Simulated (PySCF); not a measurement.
Gas-phase reaction: SnCl2 + 4 F ⇌ SnF4 + 2 Cl

Method: PySCF energies (xtb for GFN2) plus ideal-gas RRHO corrections (1 bar). † marks an energy on the PBE0/def2-TZVP geometry and frequencies; other levels use their own. Open shells (unrestricted): F (multiplicity 2, electronic degeneracy 6), Cl (multiplicity 2, electronic degeneracy 6); the rest are closed-shell singlets. GFN2 has no spin-polarisation term. Spin-orbit splitting is ignored; it lowers the true energy and changes the entropy of F, Cl. Sn: scalar-relativistic def2 core potential, no spin-orbit coupling. The harmonic model lacks anharmonicity and excited electronic states, which grow with temperature; levels with a mode under 35 cm⁻¹ are left out. Soft modes under 120 cm⁻¹ make the harmonic entropy rough for SnCl2.

ΔH° and ΔS° at 298 K: GFN2-xTB -579 kJ, -251 J/K; PBE0/def2-QZVP† -890 kJ, -287 J/K; PBE0/def2-SVP† -822 kJ, -287 J/K; r2SCAN/def2-TZVP† -917 kJ, -287 J/K; ωB97M-V/def2-TZVP† -911 kJ, -287 J/K.

Task: With the heat capacities included, give log10 K (1 bar) at 500, 800, 1000, 1800, 2000 K from GFN2-xTB, PBE0/def2-QZVP†, PBE0/def2-SVP†, r2SCAN/def2-TZVP†, ωB97M-V/def2-TZVP†.

Result: 
```
T (K)  GFN2-xTB  PBE0/def2-QZVP†  PBE0/def2-SVP†  r2SCAN/def2-TZVP†  ωB97M-V/def2-TZVP†
-----  --------  ---------------  --------------  -----------------  ------------------
500        47.4             77.9            70.8               80.7                80.2
800        24.8             43.0            38.6               44.8                44.5
1000       17.3             31.4            27.9               32.8                32.6
1800        4.0             10.9             8.9               11.6                11.5
2000        2.4              8.3             6.5                9.0                 8.9
```
